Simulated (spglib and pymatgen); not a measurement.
```cif
data_Er2O2Se
_chemical_formula_sum 'Er2 Se1 O2'
_space_group_name_H-M_alt 'P-3m1'
_space_group_IT_number 164
_space_group_name_Hall '-P 3 2"'
_cell_length_a 3.77850
_cell_length_b 3.77850
_cell_length_c 6.72784
_cell_angle_alpha 90.000
_cell_angle_beta 90.000
_cell_angle_gamma 120.000
loop_
_atom_site_label
_atom_site_type_symbol
_atom_site_symmetry_multiplicity
_atom_site_Wyckoff_symbol
_atom_site_fract_x
_atom_site_fract_y
_atom_site_fract_z
_atom_site_occupancy
Er1 Er 2 d 0.33333 0.66667 0.29189 1
Se1 Se 1 a 0.00000 0.00000 0.00000 1
O1 O 2 d 0.66667 0.33333 0.37472 1
```

Compute the powder pattern for Cu Kα radiation (λ = 1.54184 Å).

Simulated powder pattern, Cu Kα, λ = 1.54184 Å (kinematic, ideal powder, no thermal factors, no anomalous dispersion; the 30 strongest lines at most, above 1 %, up to 2θ = 90°):

| 2θ (°) | d (Å) | I/Imax (%) | hkl |
|---|---|---|---|
| 13.16 | 6.728 | 1.3 | (0001) |
| 26.50 | 3.364 | 12 | (0002) |
| 27.25 | 3.272 | 8.4 | (1 0 -1 0) |
| 30.38 | 2.943 | 100 | (0 1 -1 1)+(1 0 -1 1) |
| 38.38 | 2.346 | 41 | (1 0 -1 2)+(0 1 -1 2) |
| 40.21 | 2.243 | 11 | (0003) |
| 48.17 | 1.889 | 33 | (1 1 -2 0) |
| 49.26 | 1.850 | 16 | (0 1 -1 3)+(1 0 -1 3) |
| 54.56 | 1.682 | 1.8 | (0004) |
| 55.81 | 1.647 | 9.7 | (1 1 -2 2) |
| 56.22 | 1.636 | 1.1 | (2 0 -2 0) |
| 58.01 | 1.590 | 17 | (2 0 -2 1)+(0 2 -2 1) |
| 62.04 | 1.496 | 10.0 | (0 1 -1 4)+(1 0 -1 4) |
| 63.20 | 1.471 | 9.6 | (0 2 -2 2)+(2 0 -2 2) |
| 64.49 | 1.445 | 16 | (1 1 -2 3) |
| 71.36 | 1.322 | 5.2 | (2 0 -2 3)+(0 2 -2 3) |
| 75.71 | 1.256 | 4.3 | (1 1 -2 4) |
| 76.56 | 1.244 | 5.2 | (0 1 -1 5)+(1 0 -1 5) |
| 78.66 | 1.216 | 14 | (1 2 -3 1)+(2 1 -3 1) |
| 82.19 | 1.173 | 4.6 | (2 0 -2 4)+(0 2 -2 4) |
| 83.23 | 1.161 | 9.1 | (2 1 -3 2)+(1 2 -3 2) |
| 89.40 | 1.096 | 3.3 | (1 1 -2 5) |
| 89.95 | 1.091 | 5.6 | (3 0 -3 0) |

The structure is the DFT-relaxed one (GGA, GGA+U or r2SCAN) of Materials Project entry mp-13975. Worked out with spglib and pymatgen to 0.01 Å.
